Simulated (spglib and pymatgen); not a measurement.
BaAu2: one structure

The cell below is in an arbitrary setting: basis, origin, orientation and order of atoms are not standard.

```yaml
crystal:
  lattice:
    - [4.86043, 0.00000, 0.00000]
    - [-2.43022, 4.20926, -4.21406]
    - [0.00000, 0.00000, 4.21406]
  atoms:
    - { symbol: Au, position: [0.86922, 0.78108, 0.71586] }
    - { symbol: Au, position: [0.20255, 0.44774, 0.38253] }
    - { symbol: Ba, position: [0.53589, 0.11441, 0.54919] }
```

Question: Find the space group, the conventional cell and the occupied Wyckoff positions.

Answer: Hexagonal, point group 6/mmm, Pearson symbol hP3; the primitive cell holds 3 atoms. Sites, in one of the equivalent choices of origin:

Space group P6/mmm (No. 191); a = b = 4.8604 Å, c = 4.2141 Å, α = β = 90.00°, γ = 120.00°

```
atom  site  symmetry       x       y       z
----  ----  --------  ------  ------  ------
Ba      1a     6/mmm  0.0000  0.0000  0.0000
Au      2d      -6m2  0.3333  0.6667  0.5000
```

Structure: Materials Project mp-30363, relaxed with DFT. (spglib and pymatgen; tolerance 0.01 Å.)
